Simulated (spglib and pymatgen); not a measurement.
## TmNi₄Au: one structure

This cell was written in a non-standard basis with a shifted origin.

```
CELL_PARAMETERS angstrom
     -3.42986     0.00000    -3.42986
     -6.85972     0.00000     0.00000
      6.85972     3.42986     3.42986
ATOMIC_POSITIONS crystal
  Au 0.06254 0.19265 0.02503
  Ni 0.06254 0.81844 0.27661
  Ni 0.06254 0.31528 0.77345
  Ni 0.56570 0.81844 0.27661
  Ni 0.55938 0.81844 0.77345
  Tm 0.06254 0.44265 0.52503
```

Q: Find the space group, the conventional cell and the occupied Wyckoff positions.

A: Cubic, point group -43m, Pearson symbol cF24; the primitive cell holds 6 atoms. Sites, in one of the equivalent choices of origin:

Space group F-43m (No. 216); a = b = c = 6.8597 Å, α = β = γ = 90.00°

| atom | site | symmetry | x | y | z |
|---|---|---|---|---|---|
| Tm | 4c | -43m | 0.2500 | 0.2500 | 0.2500 |
| Ni | 16e | .3m | 0.8742 | 0.8742 | 0.8742 |
| Au | 4b | -43m | 0.5000 | 0.5000 | 0.5000 |

Coordinates from mp-1077547 of the Materials Project (computed, not measured). By spglib and pymatgen, symprec 0.01 Å.
